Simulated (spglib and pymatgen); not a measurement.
Space group I4/mmm (No. 139); a = b = 4.6161 Å, c = 6.4015 Å, α = β = γ = 90.00°

```
atom  site  symmetry       x       y       z
----  ----  --------  ------  ------  ------
Li      4d      -4m2  0.0000  0.5000  0.2500
Li      2b     4/mmm  0.0000  0.0000  0.5000
Hg      2a     4/mmm  0.0000  0.0000  0.0000
```

### Question
Describe the stacking of atomic layers parallel to (110) and the surface mesh of an ideal cut.

### Answer
Surface mesh 4.572 Å × 4.572 Å, angle 91.1°, area 20.89 Å². The stacking repeats (up to a lateral shift) every 3.264 Å. Layers (atoms within 0.1 Å grouped), per mesh:

| layer | height (Å) | atoms | gap to next (Å) |
|---|---|---|---|
| 1 | 0.00 | Li2 | 1.63 |
| 2 | 1.63 | Hg Li | 1.63 |

Coordinates from mp-1646 of the Materials Project (computed, not measured). Worked out with spglib and pymatgen to 0.01 Å.
